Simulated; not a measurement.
A self-consistent single point of Rb2LiLaCl6 (P1, 10 atoms in the cell) with the unnamed code.

Method of the run: PBE0 (plane waves, PAW; the unnamed code).

```
Rb2LiLaCl6
1.0
    0.00000     5.36482     5.36482
    5.36482     0.00000     5.36482
    5.36482     5.36482     0.00000
Rb Li La Cl
2 1 1 6
Cartesian
  8.05603   8.06862   8.04468
  2.74828   2.75784   2.71302
  5.39438   5.36564   5.38084
 -0.01836  -0.02186   0.01544
  2.76533   5.33251   5.41236
  7.93975   5.29855   5.34427
  5.31679   2.73023   5.31228
  5.37414   7.98618   5.37203
  5.33333   5.35576   2.73941
  5.37366   5.40986   7.94899
```

Reference input (self-consistent single point, DFT, HSE06, plane waves, default PAW files): basis.ecutwfc = 30.9 Ry; kpoints.mp_grid.grid = 2 2 2; hamiltonian.xc = hse06; hamiltonian.pseudopotentials = {kind: paw}, with the files named one by one; scf.occupations.method = gaussian; scf.occupations.width = 0.0015 Ry. This run's input differs from it in these lines:

Input for the unnamed code:
```diff
@@ -23,3 +23,3 @@
 hamiltonian:
-  xc: hse06
+  xc: pbe0
   pseudopotentials:
```

The program printed (abridged):

```
   [... inner SCF lines left out ...]
SCF 1 stopped early in 3 iterations: F = -19487.607546 eV  dr2 = 9.19e-5
Functional: x = 0.75 pbe(κ = 0.804, μ = 0.2195149727645171) + 0.25 exact, c = pbe(β = 0.06672455060314922)
Exchange kernel: α = 0.2500, full range, Wigner–Seitz truncation, v(0) = 6335.3161 eV·Å³, q-mesh 2×2×2, nearest image of the exchange supercell L = 15.17 Å, …
SCF 2 stopped early in 6 iterations: F = -19501.761467 eV  dr2 = 9.57e-6
hybrid outer 1: dexx = +2.904e-2 eV, tail = 9.13e-5 eV
Exchange kernel: α = 0.2500, full range, Wigner–Seitz truncation, v(0) = 6335.3161 eV·Å³, q-mesh 2×2×2, nearest image of the exchange supercell L = 15.17 Å, …
SCF 3 converged in 5 iterations: F = -19501.761259 eV  dr2 = 9.41e-10
hybrid outer 2: dexx = +1.794e-6 eV, tail = 7.09e-8 eV, Δε = 3.92e-3 eV (about 1.50e-4 eV left of the loop's levels), ΔF = 2.75e-3 eV/Å (tail 6.82e-4)
hybrid SCF converged: 2 outer / 11 inner (+3 warm-up), last move |dexx| = 1.79e-6 eV, tail = 7.09e-8 eV
Stability not checked (fock_operator)
Free energy (F): -19501.761259 eV
Frozen-core exchange: fock
Internal energy: -19501.761259 eV  (E = F + TS)
E sigma→0 (E₀):  -19501.761259 eV
Fermi energy:    3.822509 eV
--- Forces (eV/Å), atoms counted from 1 ---
  atom   1  Rb    -0.01331270     0.00333832     0.00043971
  atom   2  Rb    -0.00168046    -0.02269254     0.00070426
  atom   3  Li    -0.04475415    -0.02166097     0.02049896
  atom   4  La     0.12487440     0.19389404    -0.29136084
   [... lines left out ...]
  atom  10  Cl     0.02201807    -0.05740263     0.08948470
--- Stress (GPa, compression-positive) ---
       -0.399589      -0.006692      -0.021747
       -0.006692       0.121000       0.000552
       -0.021747       0.000552      -0.158415
  P = ⅓ Tr σ = -0.1457 GPa (-1.457 kbar)
  The stress holds the Pulay correction. Without it, at fixed plane waves, as pw.x and ABINIT print it: P = -0.1470 GPa
```

The run converged, with 14 iterations in all over 3 SCF loops. Against the reference run the pressure hardly changes (-0.12 to -0.15 GPa), the largest force hardly changes (0.370 to 0.372 eV/Å) and the gap on the mesh goes from 6.279 to 7.019 eV.

The starting cell comes from a database of computed structures (which also holds hypothetical and non-ambient phases and stackings), without a prior relaxation at this level. Its atoms were displaced at random from the sites of space group no. 225. The unnamed code's pressure includes its estimate of the finite-basis (Pulay) stress.

Cost on one core of a shared machine: roughly 3 min.
